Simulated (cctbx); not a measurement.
# A crystallographic session in cctbx: Mn2NiS4

Library: cctbx 2025.11. The data are simulated by the first script.

## 1. Simulate the data

run.py:

```python
from cctbx import adptbx, crystal, miller, sgtbx, xray
from cctbx.array_family import flex
from iotbx.shelx import hklf
from scitbx import matrix
import scitbx.random

cs = crystal.symmetry(unit_cell=(12.233, 6.892, 13.519, 90, 90.22, 90), space_group_symbol='Hall: -C 2yc')  # C2/c
atoms = [  # label, site, U (iso, or U11 U22 U33 U12 U13 U23 in A^2), occupancy
    ("Ni1", (0, 0.0143, 0.25), (0.0118, 0.0110, 0.0121, 0.0000, -0.0007, 0.0000), 0.85),
    ("Mn1", (0, 0.0143, 0.25), (0.0118, 0.0110, 0.0121, 0.0000, -0.0007, 0.0000), 0.15),
    ("Ni2", (0.75, 0.25, 0), (0.0136, 0.0138, 0.0121, 0.0034, -0.0019, -0.0015), 1),
    ("Mn2", (0.7191, 0.0006, 0.7369), (0.0071, 0.0131, 0.0114, 0.0016, 0.0031, 0.0029), 0.925),
    ("Ni3", (0.7191, 0.0006, 0.7369), (0.0071, 0.0131, 0.0114, 0.0016, 0.0031, 0.0029), 0.075),
    ("Mn3", (0.9722, 0.7464, 0.0148), (0.0087, 0.0128, 0.0156, -0.0026, -0.0003, 0.0031), 1),
    ("S1", (0.6503, 0.2725, 0.8277), (0.0187, 0.0143, 0.0146, -0.0002, 0.0006, 0.0000), 1),
    ("S2", (0.6414, 0.265, 0.3148), (0.0157, 0.0179, 0.0112, 0.0019, 0.0005, -0.0025), 1),
    ("S3", (0.8982, 0.0142, 0.9211), (0.0123, 0.0102, 0.0096, 0.0015, -0.0003, -0.0000), 1),
    ("S4", (0.8865, 0.4831, 0.9364), (0.0129, 0.0116, 0.0140, -0.0035, 0.0042, -0.0036), 1),
]
xs = xray.structure(crystal_symmetry=cs)
for label, site, u, occ in atoms:
    u = adptbx.u_cif_as_u_star(cs.unit_cell(), u) if isinstance(u, tuple) else u
    xs.add_scatterer(xray.scatterer(label, site=site, u=u, occupancy=occ))
xs.set_inelastic_form_factors(0.71073, "sasaki")
xs.show_summary()
p1 = xs.expand_to_p1()
ms = miller.build_set(p1, anomalous_flag=True, d_min=0.6)
flex.set_random_seed(504250)
scitbx.random.set_random_seed(504250)
ms = ms.select(flex.random_double(ms.size()) < 0.95)
i = ms.structure_factors_from_scatterers(p1, algorithm="direct").f_calc().as_intensity_array().data()
i = i / flex.sqrt(1 + 0.1 * i / flex.max(i))  # extinction
i = i * 20000 / flex.max(i)
sig = flex.sqrt(i + flex.pow2(0.06 * i) + 15 ** 2)
noise = scitbx.random.variate(scitbx.random.normal_distribution())(i.size())
data = ms.array(data=i + sig * noise, sigmas=sig).set_observation_type_xray_intensity()
with open("data.hkl", "w") as f:
    data.export_as_shelx_hklf(f)
print("reflections written:", data.size(), " <I/sigma> = %.1f" % flex.mean(data.data() / data.sigmas()))
for h, a, b in list(data.sort("data"))[:12]:
    print("%4d%4d%4d %9.1f %7.1f" % (h + (a, b)))
```

```console
$ python run.py
```

```text
Number of scatterers: 10
At special positions: 3
Unit cell: (12.233, 6.892, 13.519, 90, 90.22, 90)
Space group: C 1 2/c 1 (No. 15)
reflections written: 21005  <I/sigma> = 2.3
   0   4   0   21535.6  1208.4
   0  -2  -6   20323.2  1176.6
   0   2  -6   20030.6  1176.6
   0  -2   6   19969.4  1176.6
   0   2   6   19249.1  1176.6
   0  -4   0   18975.5  1208.4
   4  -2   2   15731.1   870.9
  -4  -2   2   15493.2   921.4
   4   2  -2   15231.0   921.4
   4  -2  -2   15201.5   921.4
  -4   2   2   15008.9   921.4
  -4   2  -2   14422.3   870.9
```

It took 0.61 s on 1 thread of Arm Neoverse N1 (shared host), peak memory 0.08 GiB.

## 2. Refinement

run.py:

```python
import math
from cctbx import adptbx, crystal, maptbx, sgtbx, xray
from cctbx.array_family import flex
from cctbx.xray import observations
from iotbx.shelx import hklf
from scitbx.lstbx import normal_eqns_solving
from smtbx import absolute_structure, utils
from smtbx.refinement import constraints, least_squares

cs = crystal.symmetry(unit_cell=(12.233, 6.892, 13.519, 90, 90.22, 90), space_group_symbol='Hall: -C 2yc')  # C2/c
atoms = [  # label, site, U (iso, or U11 U22 U33 U12 U13 U23 in A^2), occupancy
    ("Ni1", (0, 0.0143, 0.25), 0.0200, 1),
    ("Ni2", (0.75, 0.25, 0), 0.0200, 1),
    ("Mn2", (0.7191, 0.0006, 0.7369), 0.0200, 1),
    ("Mn3", (0.9722, 0.7464, 0.0148), 0.0200, 1),
    ("S1", (0.6503, 0.2725, 0.8277), 0.0200, 1),
    ("S2", (0.6414, 0.265, 0.3148), 0.0200, 1),
    ("S3", (0.8982, 0.0142, 0.9211), 0.0200, 1),
    ("S4", (0.8865, 0.4831, 0.9364), 0.0200, 1),
]
xs = xray.structure(crystal_symmetry=cs)
for label, site, u, occ in atoms:
    u = adptbx.u_cif_as_u_star(cs.unit_cell(), u) if isinstance(u, tuple) else u
    xs.add_scatterer(xray.scatterer(label, site=site, u=u, occupancy=occ))
xs.set_inelastic_form_factors(0.71073, "sasaki")
xs.convert_to_anisotropic()
raw = hklf.reader(file_name="data.hkl").as_miller_arrays(crystal_symmetry=cs, anomalous=True)[0]
merged = raw.eliminate_sys_absent().merge_equivalents()
fo2 = merged.array().set_observation_type_xray_intensity()
print("Rint %.3f, %d unique reflections to %.2f A" % (merged.r_int(), fo2.size(), fo2.d_min()))
for sc in xs.scatterers():
    sc.flags.set_grad_site(True)
    sc.flags.set_grad_u_aniso(sc.flags.use_u_aniso())
    sc.flags.set_grad_u_iso(sc.flags.use_u_iso())
obs = fo2.as_xray_observations()
extra = {}
rep = constraints.reparametrisation(xs, [], utils.connectivity_table(xs), **extra)
ls = least_squares.crystallographic_ls(obs, rep, weighting_scheme=least_squares.mainstream_shelx_weighting(a=0, b=0))
print("cycle     R1     wR2    GooF  max shift (A)")
for cycle in range(12):
    ls.build_up()
    r1, wr2, goof = ls.r1_factor(cutoff_factor=2)[0], ls.wR2(), ls.goof()
    old = xs.sites_cart()
    normal_eqns_solving.levenberg_marquardt_iterations(ls, n_max_iterations=3, tau=1e-06, step_threshold=1e-7)
    big = flex.max((xs.sites_cart() - old).norms())
    print("%4d %7.4f %7.4f %7.3f %9.5f" % (cycle + 1, r1, wr2, goof, big))
    ls.build_up(objective_only=True)
    if abs(ls.wR2() - wr2) < 5e-5 and big < 5e-4:
        break
ls.build_up()
print("final R1 %.4f wR2 %.4f GooF %.3f  parameters %d  data/parameter %.1f" % (ls.r1_factor(cutoff_factor=2)[0], ls.wR2(), ls.goof(), ls.n_parameters, fo2.size() / ls.n_parameters))
cov = ls.covariance_matrix_and_annotations()
su = dict(zip(cov.annotations, (math.sqrt(max(v, 0)) for v in cov.matrix.matrix_packed_u_diagonal())))
a2 = cs.unit_cell().reciprocal_parameters()[0] ** -2
print("atom        x        y        z      Ueq    occ   su(xyz)  su(Uiso or U11)")
for sc in xs.scatterers():
    s = max(su.get(sc.label + k, 0) for k in (".x", ".y", ".z"))
    npd = "" if sc.is_positive_definite_u(cs.unit_cell()) else "  NPD"
    print("%-5s %8.5f %8.5f %8.5f %8.4f %6.3f %8.5f %7.4f%s" % ((sc.label,) + sc.site + (sc.u_iso_or_equiv(cs.unit_cell()), sc.occupancy, s, su.get(sc.label + ".uiso", su.get(sc.label + ".u11", 0) * a2), npd)))
fo = fo2.f_sq_as_f()
fc = fo.structure_factors_from_scatterers(xs, algorithm="direct").f_calc()
diff = fo.f_obs_minus_f_calc(1 / math.sqrt(ls.scale_factor()), fc).average_bijvoet_mates()
m = diff.fft_map(symmetry_flags=maptbx.use_space_group_symmetry, resolution_factor=0.25).apply_volume_scaling()
print("difference map: max %.2f min %.2f rms %.2f" % (m.statistics().max(), m.statistics().min(), m.statistics().sigma()))
peaks = m.peak_search(parameters=maptbx.peak_search_parameters(min_distance_sym_equiv=0.6, max_clusters=6)).all()
near = xs.closest_distances(peaks.sites(), distance_cutoff=4)
sps = cs.special_position_settings(min_distance_sym_equiv=0.5)
for k, (x, h) in enumerate(zip(peaks.sites(), peaks.heights())):
    ss = sps.site_symmetry(x)
    print("Q%-3d %7.4f %7.4f %7.4f %4d %7.2f  %.2f A from %s" % ((k + 1,) + tuple(t % 1 for t in ss.exact_site()) + (ss.multiplicity(), h, near.smallest_distances[k], xs.scatterers()[near.i_seqs[k]].label)))
```

```console
$ python run.py
```

```text
Rint 0.071, 2777 unique reflections to 0.60 A
cycle     R1     wR2    GooF  max shift (A)
   1  0.1271  0.2560   3.189   0.00200
   2  0.0337  0.0769   0.958   0.00000
final R1 0.0337 wR2 0.0769 GooF 0.958  parameters 65  data/parameter 42.7
atom        x        y        z      Ueq    occ   su(xyz)  su(Uiso or U11)
Ni1    0.00000  0.01424  0.25000   0.0124  1.000  0.00009  0.0002
Ni2    0.75000  0.25000  0.00000   0.0132  1.000  0.00000  0.0002
Mn2    0.71908  0.00067  0.73686   0.0100  1.000  0.00007  0.0001
Mn3    0.97218  0.74638  0.01480   0.0123  1.000  0.00008  0.0002
S1     0.65038  0.27257  0.82768   0.0160  1.000  0.00012  0.0003
S2     0.64128  0.26519  0.31481   0.0149  1.000  0.00013  0.0003
S3     0.89822  0.01414  0.92112   0.0106  1.000  0.00011  0.0003
S4     0.88651  0.48302  0.93643   0.0129  1.000  0.00012  0.0003
difference map: max 1.71 min -1.73 rms 0.40
Q1    0.0478  0.0488  0.1799    8    1.73  1.14 A from Ni1
Q2    0.0132  0.0836  0.6556    8    1.72  1.45 A from Ni1
Q3    0.1585  0.1761  0.9648    8    1.68  1.71 A from Mn3
Q4    0.1952  0.0624  0.5364    8    1.67  1.32 A from S3
Q5    0.1551  0.0549  0.0400    8    1.63  0.96 A from S3
Q6    0.1507  0.1514  0.1362    8    1.61  1.50 A from S3
```

Time: 0.72 s.

This run holds a fault made on purpose: disorder ignored: each site full, of its main element.

## 3. Refinement (occupancies of the disordered sites free, main element alone)

run.py, as its changes from the last script of this kind:

```diff
@@ -12,8 +12,8 @@
-    ("Ni1", (0, 0.0143, 0.25), 0.0200, 1),
-    ("Ni2", (0.75, 0.25, 0), 0.0200, 1),
-    ("Mn2", (0.7191, 0.0006, 0.7369), 0.0200, 1),
-    ("Mn3", (0.9722, 0.7464, 0.0148), 0.0200, 1),
-    ("S1", (0.6503, 0.2725, 0.8277), 0.0200, 1),
-    ("S2", (0.6414, 0.265, 0.3148), 0.0200, 1),
-    ("S3", (0.8982, 0.0142, 0.9211), 0.0200, 1),
-    ("S4", (0.8865, 0.4831, 0.9364), 0.0200, 1),
+    ("Ni1", (0, 0.01424, 0.25), 0.0120, 1),
+    ("Ni2", (0.75, 0.25, 0), 0.0120, 1),
+    ("Mn2", (0.71908, 0.00067, 0.73686), 0.0120, 1),
+    ("Mn3", (0.97218, 0.74638, 0.0148), 0.0120, 1),
+    ("S1", (0.65038, 0.27257, 0.82768), 0.0120, 1),
+    ("S2", (0.64128, 0.26519, 0.31481), 0.0120, 1),
+    ("S3", (0.89822, 0.01414, 0.92112), 0.0120, 1),
+    ("S4", (0.88651, 0.48302, 0.93643), 0.0120, 1),
@@ -34,0 +35 @@
+    sc.flags.set_grad_occupancy(sc.label in ('Ni1', 'Mn2'))
@@ -40 +41 @@
-for cycle in range(12):
+for cycle in range(20):
@@ -59,0 +61,2 @@
+print("su of occupancy Ni1: %.3f" % su["Ni1.occ"])
+print("su of occupancy Mn2: %.3f" % su["Mn2.occ"])
```

```console
$ python run.py
```

```text
Rint 0.071, 2777 unique reflections to 0.60 A
cycle     R1     wR2    GooF  max shift (A)
   1  0.0704  0.1560   1.945   0.00014
   2  0.0331  0.0759   0.946   0.00006
   3  0.0329  0.0757   0.943   0.00003
   4  0.0328  0.0756   0.942   0.00002
final R1 0.0328 wR2 0.0756 GooF 0.942  parameters 67  data/parameter 41.4
atom        x        y        z      Ueq    occ   su(xyz)  su(Uiso or U11)
Ni1    0.00000  0.01422  0.25000   0.0117  0.983  0.00009  0.0002
Ni2    0.75000  0.25000  0.00000   0.0131  1.000  0.00000  0.0002
Mn2    0.71908  0.00067  0.73686   0.0106  1.020  0.00007  0.0002
Mn3    0.97218  0.74638  0.01480   0.0123  1.000  0.00007  0.0002
S1     0.65039  0.27258  0.82769   0.0159  1.000  0.00012  0.0003
S2     0.64128  0.26518  0.31481   0.0149  1.000  0.00013  0.0003
S3     0.89822  0.01413  0.92113   0.0105  1.000  0.00011  0.0003
S4     0.88652  0.48303  0.93644   0.0128  1.000  0.00011  0.0003
su of occupancy Ni1: 0.004
su of occupancy Mn2: 0.003
difference map: max 1.68 min -1.73 rms 0.40
Q1    0.0478  0.0482  0.1802    8    1.78  1.14 A from Ni1
Q2    0.1950  0.0641  0.5365    8    1.73  1.32 A from S3
Q3    0.1499  0.1504  0.1359    8    1.69  1.49 A from S3
Q4    0.1553  0.0541  0.0397    8    1.69  0.97 A from S3
Q5    0.0130  0.0840  0.6557    8    1.68  1.45 A from Ni1
Q6    0.1588  0.1752  0.9645    8    1.67  1.71 A from Mn3
```

It took 0.86 s on 1 thread of Arm Neoverse N1, with other jobs on the host, peak memory 0.1 GiB.

[Logs are printed without paths, hosts, clocks, repeated set-up lines and the standing remarks that a program may print on its own settings, such as how far it seeks lower states.]
